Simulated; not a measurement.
# Direct or indirect: MgI2 sheet (P-3m1)

```xyz
3
Lattice="4.2008 0.0000 0.0000 2.1004 3.6380 0.0000 0.0000 0.0000 18.3500" Properties=species:S:1:pos:R:3 pbc="T T T"
I     4.2008    2.4254    7.4995
I     2.1004    1.2127   10.8505
Mg    0.0000    0.0000    9.1750
```

Method: PBE, independent particles, without spin-orbit coupling, line width 0.1 eV (Gaussian). The band structure gives a fundamental gap of 3.65 eV. The spectrum of vertical transitions near the edge:

| E (eV) | absorbance (%), E ∥ xy |
| --- | --- |
| 3.18 | 0.00 |
| 3.30 | 0.00 |
| 3.42 | 0.00 |
| 3.54 | 0.00 |
| 3.66 | 0.00 |
| 3.78 | 0.01 |
| 3.90 | 0.25 |
| 4.02 | 1.76 |
| 4.14 | 2.61 |
| 4.26 | 2.66 |
| 4.38 | 2.90 |
| 4.50 | 3.06 |
| 4.62 | 3.37 |
| 4.74 | 5.97 |
| 4.86 | 10.15 |
| 4.98 | 11.93 |
| 5.10 | 13.19 |
| 5.22 | 15.91 |

Task: Is the gap direct or indirect, and about where do vertical transitions set in?

Result: Indirect, by the band path, whose least direct gap is 3.99 eV. The curves fit this: they stay near zero above 3.65 eV and rise only from about 4.0 eV, though a forbidden direct transition would look alike. Lines are broadened by 0.1 eV, which spreads the edge, and phonons, which would give weak absorption from the fundamental gap up, are left out.

Cells made by substitution are models, which may or may not match a known phase.

Run times and hardware (PBE, MgI2, 3 atoms, k-mesh 7×7×1, cutoff 420 eV), all on 4 threads of AMD EPYC 9R45 (Zen 5), shared host:

| run | dense mesh | wall time |
| --- | --- | --- |
| cell relaxation | – | 3.4 s |
| SCF and bands | – | 1.5 s |
| SCF and optical response | 15×15×1 | 13 s |

[Logs are printed without paths, hosts, clocks, repeated set-up lines and the standing remarks that a program may print on its own settings, such as how far it seeks lower states.]
